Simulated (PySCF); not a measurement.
H2Al, doublet, geometry from GFN2-xTB (such geometries of metal compounds can be far from the true shape) (the spin is typed, not shown lowest); CASSCF(9,7)/cc-pVDZ in PySCF.

PySCF was given this input:
```python
from pyscf import gto, scf, mcscf
import numpy

mol = gto.M(
    atom='''
Al    0.086787    0.020970    0.068751
H    -0.292508   -1.441930   -0.391497
H    -0.835718    1.169315   -0.502268
''',
    basis='cc-pvdz',
    charge=0,
    spin=1,
    verbose=4,
)

mf = scf.ROHF(mol)
mf.kernel()
mc = mcscf.CASSCF(mf, 7, 9)
mc.fix_spin_(ss=0.75)
mc.kernel()
occ = numpy.linalg.eigvalsh(mc.fcisolver.make_rdm1(mc.ci, mc.ncas, mc.nelecas))[::-1]
ss = mc.fcisolver.spin_square(mc.ci, mc.ncas, mc.nelecas)[0]
print('natural occupations', occ.round(4), ' <S^2>', round(ss, 4))
```

### Question
What does PySCF print? Leave out banner, timings and long lists.

### Answer

```
PySCF version 2.14.0

[INPUT] verbose = 4
[INPUT] num. atoms = 3
[INPUT] num. electrons = 15
[INPUT] charge = 0
[INPUT] spin (= nelec alpha-beta = 2S) = 1
[INPUT] symmetry False subgroup None
[INPUT] Mole.unit = angstrom
[INPUT] Symbol           X                Y                Z      unit          X                Y                Z       unit  Magmom
[...]
nuclear repulsion = 8.90730991520068
number of shells = 11
number of NR pGTOs = 55
number of NR cGTOs = 28
basis = cc-pvdz
ecp = {}

******** <class 'pyscf.scf.rohf.ROHF'> ********
method = ROHF
initial guess = minao
damping factor = 0
level_shift factor = 0
DIIS = <class 'pyscf.scf.diis.CDIIS'>
diis_start_cycle = 1
diis_space = 8
diis_damp = 0
SCF conv_tol = 1e-09
SCF conv_tol_grad = None
SCF max_cycles = 50
direct_scf = True
direct_scf_tol = 1e-13
num. doubly occ = 7  num. singly occ = 1
Set gradient conv threshold to 3.16228e-05
init E= -242.74672623681
[...]
cycle= 1 E= -243.00270868306  delta_E= -0.256  |g|= 0.131  |ddm|= 0.902
[...]
cycle= 2 E= -243.021814895381  delta_E= -0.0191  |g|= 0.036  |ddm|= 0.314
[...]
cycle= 3 E= -243.024485548378  delta_E= -0.00267  |g|= 0.00731  |ddm|= 0.108
[...]
cycle= 4 E= -243.024613163855  delta_E= -0.000128  |g|= 0.00136  |ddm|= 0.0227
[...]
cycle= 5 E= -243.024616554563  delta_E= -3.39e-06  |g|= 0.000244  |ddm|= 0.00444
[...]
cycle= 6 E= -243.02461666133  delta_E= -1.07e-07  |g|= 2.94e-05  |ddm|= 0.00113
[...]
cycle= 7 E= -243.024616662364  delta_E= -1.03e-09  |g|= 4.19e-06  |ddm|= 8.58e-05
[...]
cycle= 8 E= -243.024616662384  delta_E= -1.95e-11  |g|= 5.34e-07  |ddm|= 1.54e-05
[...]
Extra cycle  E= -243.024616662383  delta_E= 8.53e-14  |g|= 1.58e-07  |ddm|= 1.33e-06
converged SCF energy = -243.024616662383

******** <class 'pyscf.mcscf.mc1step.CASSCF'> ********
CAS (5e+4e, 7o), ncore = 3, nvir = 18
max_cycle_macro = 50
max_cycle_micro = 4
conv_tol = 1e-07
conv_tol_grad = None
orbital rotation max_stepsize = 0.02
orbital rotation threshold for CI restart = 0.01
augmented hessian ah_max_cycle = 30
augmented hessian ah_conv_tol = 1e-12
augmented hessian ah_linear dependence = 1e-14
augmented hessian ah_level shift = 1e-08
augmented hessian ah_start_tol = 2.5
augmented hessian ah_start_cycle = 3
augmented hessian ah_grad_trust_region = 3
kf_trust_region = 3
kf_interval = 4
ci_response_space = 4
ci_grad_trust_region = 3
with_dep4 0
natorb = False
canonicalization = True
sorting_mo_energy = False
ao2mo_level = 2
internal_rotation = False
[...]
CASCI E = -243.027208028078  S^2 = 0.7500000
[...]
               |grad[o]|=0.000908  |grad[c]|=0.00372  |ddm|=0.000129  |maxRot[o]|=0.0447
macro iter  41 ( 25 JK    4 micro), CASSCF E = -243.044237935074  dE = -2.28796978e-06  S^2 = 0.7500000
               |grad[o]|=0.000826  |grad[c]|=0.000389  |ddm|=2.26e-05  |maxRot[o]|=0.00519
macro iter  42 ( 17 JK    4 micro), CASSCF E = -243.044233578126  dE =  4.35694801e-06  S^2 = 0.7500000
               |grad[o]|=0.000726  |grad[c]|=0.00364  |ddm|=0.000138  |maxRot[o]|=0.0273
macro iter  43 ( 25 JK    4 micro), CASSCF E = -243.044235853979  dE = -2.27585340e-06  S^2 = 0.7500000
               |grad[o]|=0.000626  |grad[c]|=0.000378  |ddm|=2e-05  |maxRot[o]|=0.00494
macro iter  44 (  7 JK    2 micro), CASSCF E = -243.044240841538  dE = -4.98755875e-06  S^2 = 0.7500000
               |grad[o]|=0.000563  |grad[c]|=0.00125  |ddm|=4.25e-05  |maxRot[o]|=0.0208
macro iter  45 (  7 JK    2 micro), CASSCF E = -243.044251566388  dE = -1.07248500e-05  S^2 = 0.7500000
               |grad[o]|=0.000493  |grad[c]|=0.00457  |ddm|=0.000204  |maxRot[o]|=0.0373
macro iter  46 (  7 JK    2 micro), CASSCF E = -243.044264296277  dE = -1.27298886e-05  S^2 = 0.7500000
               |grad[o]|=0.000399  |grad[c]|=0.00871  |ddm|=0.0004  |maxRot[o]|=0.0518
macro iter  47 (  7 JK    2 micro), CASSCF E = -243.044271153888  dE = -6.85761117e-06  S^2 = 0.7500000
               |grad[o]|=0.000236  |grad[c]|=0.00987  |ddm|=0.000431  |maxRot[o]|=0.0602
macro iter  48 (  7 JK    2 micro), CASSCF E = -243.044275589963  dE = -4.43607502e-06  S^2 = 0.7500000
               |grad[o]|=0.000153  |grad[c]|=0.00914  |ddm|=0.000606  |maxRot[o]|=0.0623
macro iter  49 (  5 JK    2 micro), CASSCF E = -243.044279551053  dE = -3.96109041e-06  S^2 = 0.7500000
               |grad[o]|=0.000198  |grad[c]|=0.00226  |ddm|=0.000435  |maxRot[o]|=0.0289
macro iter  50 (  7 JK    2 micro), CASSCF E = -243.044290252261  dE = -1.07012077e-05  S^2 = 0.7500000
               |grad[o]|=0.00025  |grad[c]|= 0.01  |ddm|=0.00073  |maxRot[o]|=0.0517
1-step CASSCF not converged,  50 macro (530 JK 128 micro) steps
CASSCF canonicalization
Density matrix diagonal elements [1.99998638 1.99997905 1.98822351 1.98331908 1.00132816 0.00754566
 0.01961817]
CASSCF energy = -243.044290252261
CASCI E = -243.044290252261  E(CI) = -35.3997507169812  S^2 = 0.7500000
natural occupations [2.     2.     1.9997 1.9722 1.0011 0.0196 0.0075]  <S^2> 0.75
```

The run did not converge; its last values are not results.
